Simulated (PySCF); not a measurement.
Gas-phase reaction: GaH + 3 Cl → GaCl₃ + H

Method: PySCF energies plus ideal-gas RRHO corrections (1 bar). † marks an energy on the PBE0/def2-TZVP geometry and frequencies. MP2 freezes the core. Open shells (unrestricted): Cl (multiplicity 2), H (multiplicity 2); the rest are closed-shell singlets. Spin-orbit splitting is ignored; it lowers the true energy and changes the entropy of Cl. Ga: all electrons, no relativistic terms. GaH: computed as isolated molecules; such fragments, hydroxides, amides, oligomers or adducts are transient or little studied in the gas. MP2 isn't extrapolated to the basis-set limit.

PBE0/def2-SVP† gives ΔH°(298 K) = -823 kJ.

What do MP2/def2-TZVPP†, ωB97M-V/def2-TZVP†, r2SCAN/def2-TZVP† give?

MP2/def2-TZVPP†: -875 kJ; ωB97M-V/def2-TZVP†: -816 kJ; r2SCAN/def2-TZVP†: -843 kJ. For scale, ΔH°(298 K) is -823 kJ at this level, -816 kJ at ωB97M-V/def2-TZVP†, and runs from -954 to -597 kJ over the 20 levels computed.
